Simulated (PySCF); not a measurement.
Gas-phase reaction: 2 GaH₂Cl + 2 HCl → 2 GaCl₂ + 3 H₂

Method: PySCF energies plus ideal-gas RRHO corrections (1 bar). † marks an energy on the PBE0/def2-TZVP geometry and frequencies. MP2 and CCSD(T) freeze the core. Open shells (unrestricted): GaCl₂ (multiplicity 2); the rest are closed-shell singlets. B3LYP is the form with VWN-RPA correlation. Ga: all electrons, no relativistic terms. GaH₂Cl, GaCl₂: computed as isolated molecules; such fragments, hydroxides, amides, oligomers or adducts are transient or little studied in the gas. MP2 isn't extrapolated to the basis-set limit; its ΔH°(298 K) is 16.9 kJ in def2-SVP and 13.3 kJ in def2-TZVPP. CCSD(T) isn't extrapolated to the basis-set limit; its ΔH°(298 K) is 29.0 kJ in def2-SVP and 28.4 kJ in def2-TZVPP. The harmonic model lacks anharmonicity and excited electronic states, which grow with temperature; levels with a mode under 35 cm⁻¹ are left out. Soft modes under 120 cm⁻¹ make the harmonic entropy rough for GaCl₂.

ΔH° and ΔS° at 298 K: B3LYP/def2-TZVP† -10 kJ, 94 J/K; CCSD(T)/def2-SVP† 29 kJ, 94 J/K; MP2/def2-SVP† 17 kJ, 94 J/K; PBE/def2-TZVP† -13 kJ, 94 J/K; PBE0/def2-SVP† 16 kJ, 94 J/K.

Question: With the heat capacities included, give log10 K (1 bar) at 500, 600, 1200, 1400, 1600 K from B3LYP/def2-TZVP†, CCSD(T)/def2-SVP†, MP2/def2-SVP†, PBE/def2-TZVP†, PBE0/def2-SVP†.

Answer: 
```json
[
 {"T (K)": "500", "B3LYP/def2-TZVP†": "6.2", "CCSD(T)/def2-SVP†": "2.0", "MP2/def2-SVP†": "3.3", "PBE/def2-TZVP†": "6.4", "PBE0/def2-SVP†": "3.4"},
 {"T (K)": "600", "B3LYP/def2-TZVP†": "6.1", "CCSD(T)/def2-SVP†": "2.6", "MP2/def2-SVP†": "3.7", "PBE/def2-TZVP†": "6.3", "PBE0/def2-SVP†": "3.8"},
 {"T (K)": "1200", "B3LYP/def2-TZVP†": "6.0", "CCSD(T)/def2-SVP†": "4.2", "MP2/def2-SVP†": "4.8", "PBE/def2-TZVP†": "6.0", "PBE0/def2-SVP†": "4.8"},
 {"T (K)": "1400", "B3LYP/def2-TZVP†": "5.9", "CCSD(T)/def2-SVP†": "4.4", "MP2/def2-SVP†": "4.9", "PBE/def2-TZVP†": "6.0", "PBE0/def2-SVP†": "4.9"},
 {"T (K)": "1600", "B3LYP/def2-TZVP†": "5.9", "CCSD(T)/def2-SVP†": "4.6", "MP2/def2-SVP†": "5.0", "PBE/def2-TZVP†": "6.0", "PBE0/def2-SVP†": "5.0"}
]
```
